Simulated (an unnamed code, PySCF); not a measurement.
Reaction (SMILES): CO[SiH2]OC -> [CH2]O[SiH2]OC + H atom (the C-H bond at the site shown breaks; other sites are not compared here)
Structures are relaxed separately at B3LYP-D3(BJ)/def2-TZVP in the unnamed code, one conformer each, not searched for the lowest. Frequencies are from the unnamed code or PySCF.
Geometry of the first species:
SMILES: CO[SiH2]OC
```xyz
13

Si    -0.0419     0.7340     0.5386
O     -1.1044    -0.5123     0.6294
C     -2.0192    -0.8560    -0.4009
O      1.1035     0.5285    -0.6175
C      2.0958    -0.4868    -0.5843
H      0.5768     0.7883     1.8792
H     -0.7347     1.9805     0.1524
H     -1.5022    -1.3183    -1.2460
H     -2.7365    -1.5685     0.0058
H     -2.5633     0.0227    -0.7618
H      1.6610    -1.4669    -0.7976
H      2.8407    -0.2584    -1.3462
H      2.5921    -0.5288     0.3904
```

Quantity: bond dissociation energy (enthalpy at 298 K, with B3LYP-D3(BJ) rigid-rotor harmonic-oscillator terms), in kcal/mol. Valence correlation only, unless marked. Open shells are spin-unrestricted. No spin-orbit coupling. No relativistic terms. Basis-set limits of correlation are two-point, X^-3; Hartree-Fock from the larger set. [CCSD(T)-MP2]/basis is that difference in the basis named.

RI-MP2/CBS(cc-pV(T+d)Z,cc-pV(Q+d)Z)+[CCSD(T)-MP2]/cc-pV(T+d)Z (unnamed code) gives 97.8 kcal/mol.

Another calculation gave 90.1 kcal/mol. Which level was it?
(A) SVWN5/def2-TZVPD (unnamed code)
(B) revPBE/def2-TZVPD (unnamed code)
(C) B2GP-PLYP/def2-TZVPD (unnamed code)

B, revPBE/def2-TZVPD (unnamed code). The others give 94.3 (B2GP-PLYP), 102.6 (SVWN5) kcal/mol.
